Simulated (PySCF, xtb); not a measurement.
Au(CNMe) (C₂H₃AuN), SMILES [N+](C)#[C-]->[Au+], charge +1, multiplicity 1.

Harmonic wavenumbers (cm⁻¹) from GFN2-xTB in xtb 6.7.1 at its own minimum, in rising order: 148, 148, 324, 330, 330, 1048, 1048, 1080, 1356, 1364, 1365, 2381, 2995, 2995, 3003.

**Question.** What does r2SCAN-D4/def2-SVP run with PySCF give at its own minimum? (An estimate is asked for; the answer gives what the named calculation found.)

**Answer.** 155, 155, 364, 383, 383, 1009, 1113, 1113, 1409, 1436, 1436, 2387, 3056, 3179, 3179. Paired by order, the mean absolute difference is 61 cm⁻¹ and the zero-point energies are 28.5 and 29.7 kcal/mol.
